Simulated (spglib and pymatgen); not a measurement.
```cif
data_Cd2Ti4
_chemical_formula_sum 'Ti4 Cd2'
_space_group_name_H-M_alt 'I4/mmm'
_space_group_IT_number 139
_space_group_name_Hall '-I 4 2'
_cell_length_a 2.84776
_cell_length_b 2.84776
_cell_length_c 13.47505
_cell_angle_alpha 90.000
_cell_angle_beta 90.000
_cell_angle_gamma 90.000
loop_
_atom_site_label
_atom_site_type_symbol
_atom_site_symmetry_multiplicity
_atom_site_Wyckoff_symbol
_atom_site_fract_x
_atom_site_fract_y
_atom_site_fract_z
_atom_site_occupancy
Ti1 Ti 4 e 0.00000 0.00000 0.32261 1
Cd1 Cd 2 a 0.00000 0.00000 0.00000 1
```

Q: List the strongest reflections for Cu Kα radiation (λ = 1.54184 Å).

A: Simulated powder pattern, Cu Kα, λ = 1.54184 Å (kinematic, ideal powder, no thermal factors, no anomalous dispersion; the 30 strongest lines at most, above 1 %, up to 2θ = 90°):

```json
[
 {"2θ (°)": "13.14", "I/Imax (%)": "21", "hkl": "(002)"},
 {"2θ (°)": "26.46", "I/Imax (%)": "12", "hkl": "(004)"},
 {"2θ (°)": "32.13", "I/Imax (%)": "19", "hkl": "(101)"},
 {"2θ (°)": "37.39", "I/Imax (%)": "100", "hkl": "(103)"},
 {"2θ (°)": "40.15", "I/Imax (%)": "19", "hkl": "(006)"},
 {"2θ (°)": "45.02", "I/Imax (%)": "29", "hkl": "(110)"},
 {"2θ (°)": "46.39", "I/Imax (%)": "2.5", "hkl": "(105)"},
 {"2θ (°)": "47.10", "I/Imax (%)": "4.0", "hkl": "(112)"},
 {"2θ (°)": "52.98", "I/Imax (%)": "6.9", "hkl": "(114)"},
 {"2θ (°)": "57.81", "I/Imax (%)": "7.6", "hkl": "(107)"},
 {"2θ (°)": "61.89", "I/Imax (%)": "20", "hkl": "(116)"},
 {"2θ (°)": "65.56", "I/Imax (%)": "8.7", "hkl": "(200)"},
 {"2θ (°)": "67.20", "I/Imax (%)": "1.4", "hkl": "(202)"},
 {"2θ (°)": "69.79", "I/Imax (%)": "1.4", "hkl": "(0 0 10)"},
 {"2θ (°)": "71.14", "I/Imax (%)": "11", "hkl": "(109)"},
 {"2θ (°)": "72.00", "I/Imax (%)": "2.7", "hkl": "(204)"},
 {"2θ (°)": "74.89", "I/Imax (%)": "3.3", "hkl": "(211)"},
 {"2θ (°)": "77.98", "I/Imax (%)": "20", "hkl": "(213)"},
 {"2θ (°)": "79.74", "I/Imax (%)": "9.0", "hkl": "(206)"},
 {"2θ (°)": "84.06", "I/Imax (%)": "1.0", "hkl": "(215)"},
 {"2θ (°)": "86.71", "I/Imax (%)": "1.5", "hkl": "(0 0 12)"},
 {"2θ (°)": "87.01", "I/Imax (%)": "3.2", "hkl": "(1 1 10)"}
]
```

Coordinates from mp-30501 of the Materials Project (computed, not measured). Worked out with spglib and pymatgen to 0.01 Å.
